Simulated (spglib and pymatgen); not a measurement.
**HfPd$_{5}$ structure problem**

An unreduced description of a crystal follows.

```
CELL_PARAMETERS angstrom
      3.99431     0.00000     3.98860
     -3.99431     0.00000     0.00000
      1.99716    -5.86215     3.98860
ATOMIC_POSITIONS crystal
  Hf 0.10366 0.03617 0.43379
  Pd 0.77682 0.37275 0.76063
  Pd 0.43050 0.69959 0.10695
  Pd 0.27200 0.37034 0.76545
  Pd 0.93532 0.70200 0.10213
  Pd 0.60366 0.03617 0.43379
```

Question: Find the space group, the conventional cell and the occupied Wyckoff positions.

Answer: Orthorhombic, point group mmm, Pearson symbol oS12; the primitive cell holds 6 atoms. Sites, in one of the equivalent choices of origin:

Space group Cmmm (No. 65); a = 3.9943 Å, b = 11.7243 Å, c = 3.9886 Å, α = β = γ = 90.00°

```
atom  site  symmetry       x       y       z
----  ----  --------  ------  ------  ------
Hf      2a       mmm  0.0000  0.0000  0.0000
Pd      4i       m2m  0.0000  0.3366  0.0000
Pd      2c       mmm  0.0000  0.5000  0.5000
Pd      4j       m2m  0.5000  0.3342  0.5000
```

Structure: Materials Project mp-865166, relaxed with DFT. By spglib and pymatgen, symprec 0.01 Å.
